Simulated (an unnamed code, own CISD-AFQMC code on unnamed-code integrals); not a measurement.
H2GeS, SMILES `[SH][GeH]` (excited triplet; H–S–Ge–H torsion 94°) (charge 0, multiplicity 3). This triplet is an excited state, 1.71 eV above the relaxed singlet at the level composite: frozen-core CCSD(T) with HF/cc-pVQZ and the correlation energy extrapolated as X^-3 from cc-pVTZ and cc-pVQZ, plus CCSDT(Q) minus CCSD(T) in cc-pVDZ // PBE0-D3(BJ)/def2-TZVP (unnamed code).

Z-matrix (Å, degrees):
```
Ge
H 1 1.5594
S 1 2.2061 2 116.98
H 3 1.3464 1 97.57 2 -94.22
```
Charge 0, spin multiplicity 3.

Frozen-core correlation energies in cc-pVDZ at a geometry from PBE0-D3(BJ)/def2-TZVP, on an HF energy of -2473.99619 Ha (<S^2> = 2.01). Wave-function levels are from the unnamed code, the walk from an own CISD-AFQMC code on the unnamed code integrals (time step 0.005/Ha, trial state from CCSD amplitudes, largest double 0.04).

| level | correlation energy (mHa) |
|---|---|
| MP2 | -213.7 |
| CCSD | -245.2 |
| CCSD(T) | -252.8 |
| CCSDT(Q) | -254.2 |

What correlation energy does phaseless AFQMC give, and where does it lie among these levels?

-254.1 ± 0.2 mHa (one standard error). AFQMC minus each level: MP2 -40.4 mHa, CCSD -8.9 mHa, CCSD(T) -1.3 mHa, CCSDT(Q) +0.2 mHa.
